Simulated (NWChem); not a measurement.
System: CH₆FNOSi; SMILES F[Si@H](OC)N

```xyz
11

C      0.0138     2.0155     0.5317
O      0.2456     1.1272    -0.5577
Si     0.0994    -0.5062    -0.4814
N     -1.3735    -0.9509     0.2799
F      1.2375    -1.1910     0.4354
H      0.9366     2.1617     1.1055
H     -0.7670     1.6365     1.2012
H     -0.3015     2.9803     0.1231
H      0.3203    -0.9473    -1.8728
H     -1.4366    -1.8111     0.8092
H     -2.2709    -0.6746    -0.0970
```
Atoms are numbered in this order, from 1.

All runs: NWChem. Pople sets run with spherical d functions. Structure relaxed at the B3LYP/6-31G* (spherical d) level. Core excitations by TDA in a window of 1s orbitals, non-relativistic and unshifted: absolute energies depend strongly on the exact-exchange share.

For level Si K edge, BHandHLYP/6-311G**:

* **first 1s excitation (eV)**: 1825.6
* **dipole oscillator strength of the first**: 0.0061
* **first state with f > 0.002 (eV)**: 1825.6
* **dipole oscillator strength of that state**: 0.0061

Question: How do the values read with level C K edge, BHandHLYP/6-311G** instead?

Answer: 
| Item | Result |
|---|---|
| first 1s excitation (eV) | 287.0 |
| dipole oscillator strength of the first | 0.0527 |
| first state with f > 0.002 (eV) | 287.0 |
| dipole oscillator strength of that state | 0.0527 |
